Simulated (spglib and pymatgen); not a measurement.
HfSb in P2₁3

```cif
data_Hf4Sb4
_chemical_formula_sum 'Hf4 Sb4'
_space_group_name_H-M_alt 'P213'
_space_group_IT_number 198
_space_group_name_Hall 'P 2ac 2ab 3'
_cell_length_a 5.60701
_cell_length_b 5.60701
_cell_length_c 5.60701
_cell_angle_alpha 90.000
_cell_angle_beta 90.000
_cell_angle_gamma 90.000
loop_
_atom_site_label
_atom_site_type_symbol
_atom_site_symmetry_multiplicity
_atom_site_Wyckoff_symbol
_atom_site_fract_x
_atom_site_fract_y
_atom_site_fract_z
_atom_site_occupancy
Hf1 Hf 4 a 0.14368 0.14368 0.14368 1
Sb1 Sb 4 a 0.84371 0.84371 0.84371 1
```

Q: Describe the stacking of atomic layers parallel to (110) and the surface mesh of an ideal cut.

A: Surface mesh 5.607 Å × 7.930 Å, angle 90.0°, area 44.46 Å². The stacking repeats (up to a lateral shift) every 3.965 Å. Layers (atoms within 0.1 Å grouped), per mesh:

| layer | height (Å) | atoms | gap to next (Å) |
|---|---|---|---|
| 1 | 0.00 | Hf | 0.30 |
| 2 | 0.30 | Hf | 0.84 |
| 3 | 1.14 | Hf Sb | 0.74 |
| 4 | 1.88 | Sb | 0.50 |
| 5 | 2.38 | Sb | 0.74 |
| 6 | 3.12 | Hf Sb | 0.84 |

Coordinates from mp-1079914 of the Materials Project (computed, not measured). Analysis: spglib and pymatgen, 0.01 Å.
